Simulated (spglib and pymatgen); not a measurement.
**NaLa(CO₃)₂: a form to analyse**

NaLa(CO3)2: orthorhombic, a = 5.2156 Å, b = 6.5042 Å, c = 7.2839 Å, α = 90.00°, β = 90.00°, γ = 90.00°.

Task: Compute d for (3 -1 -1) and (201) and their interplanar angle.

Result: d(3 -1 -1) = 1.637 Å, d(201) = 2.455 Å, angle between normals 35.8°; both lie in the zone [-1 -5 2].

Task: Give the spacings of the planes (1 3 -1) and (103) and the angle between them.

Result: d(1 3 -1) = 1.930 Å, d(103) = 2.201 Å, angle between normals 94.8°; both lie in the zone [9 -4 -3].

Task: Give the spacings of the planes (232) and (3 -2 3) and the angle between them.

Result: d(232) = 1.516 Å, d(3 -2 3) = 1.296 Å, angle between normals 67.9°; both lie in the zone [1 0 -1].

Structure: Materials Project mp-559868, relaxed with DFT. (spglib and pymatgen; tolerance 0.01 Å.)
